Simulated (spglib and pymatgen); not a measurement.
Space group P4/mbm (No. 127); a = b = 12.9955 Å, c = 4.2895 Å, α = β = γ = 90.00°

```
atom  site  symmetry       x       y       z
----  ----  --------  ------  ------  ------
Y       2a     4/m..  0.0000  0.0000  0.0000
Y       4h      m.2m  0.1749  0.3251  0.5000
Y       4h      m.2m  0.3874  0.1126  0.5000
Ge      4g      m.2m  0.0672  0.4328  0.0000
Ge      8i       m..  0.2008  0.1616  0.0000
Ge      8j       m..  0.0028  0.1586  0.5000
Rh      8i       m..  0.0212  0.2447  0.0000
```

Task: Expand the sites to the full conventional cell.

Result: 38 atoms, in fractional coordinates:

```csv
atom,x,y,z
Y,0.0000,0.0000,0.0000
Y,0.5000,0.5000,0.0000
Y,0.1749,0.3251,0.5000
Y,0.3251,0.8251,0.5000
Y,0.6749,0.1749,0.5000
Y,0.8251,0.6749,0.5000
Y,0.1126,0.6126,0.5000
Y,0.3874,0.1126,0.5000
Y,0.6126,0.8874,0.5000
Y,0.8874,0.3874,0.5000
Ge,0.0672,0.4328,0.0000
Ge,0.4328,0.9328,0.0000
Ge,0.5672,0.0672,0.0000
Ge,0.9328,0.5672,0.0000
Ge,0.1616,0.7992,0.0000
Ge,0.2008,0.1616,0.0000
Ge,0.2992,0.6616,0.0000
Ge,0.3384,0.2992,0.0000
Ge,0.6616,0.7008,0.0000
Ge,0.7008,0.3384,0.0000
Ge,0.7992,0.8384,0.0000
Ge,0.8384,0.2008,0.0000
Ge,0.0028,0.1586,0.5000
Ge,0.1586,0.9972,0.5000
Ge,0.3414,0.4972,0.5000
Ge,0.4972,0.6586,0.5000
Ge,0.5028,0.3414,0.5000
Ge,0.6586,0.5028,0.5000
Ge,0.8414,0.0028,0.5000
Ge,0.9972,0.8414,0.5000
Rh,0.0212,0.2447,0.0000
Rh,0.2447,0.9788,0.0000
Rh,0.2553,0.4788,0.0000
Rh,0.4788,0.7447,0.0000
Rh,0.5212,0.2553,0.0000
Rh,0.7447,0.5212,0.0000
Rh,0.7553,0.0212,0.0000
Rh,0.9788,0.7553,0.0000
```

Structure: Materials Project mp-1198948, relaxed with DFT. Analysis: spglib and pymatgen, 0.01 Å.
